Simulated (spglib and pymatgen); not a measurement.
Space group P6₃/mmc (No. 194); a = b = 4.430 Å, c = 15.879 Å, α = β = 90.00°, γ = 120.00°

```csv
atom,site,symmetry,x,y,z
Er,2b,-6m2,0.0000,0.0000,0.2500
Er,2a,-3m.,0.0000,0.0000,0.0000
Zn,4f,3m.,0.3333,0.6667,0.1630
Sn,4f,3m.,0.6667,0.3333,0.1133
```

### Question
List all atoms of the conventional cell.

### Answer
12 atoms, in fractional coordinates:

```tsv
atom	x	y	z
Er	0.0000	0.0000	0.2500
Er	0.0000	0.0000	0.7500
Er	0.0000	0.0000	0.0000
Er	0.0000	0.0000	0.5000
Zn	0.3333	0.6667	0.1630
Zn	0.3333	0.6667	0.3370
Zn	0.6667	0.3333	0.6630
Zn	0.6667	0.3333	0.8370
Sn	0.3333	0.6667	0.6133
Sn	0.3333	0.6667	0.8867
Sn	0.6667	0.3333	0.1133
Sn	0.6667	0.3333	0.3867
```

Structure: Materials Project mp-1212948, relaxed with DFT. (spglib and pymatgen; tolerance 0.01 Å.)
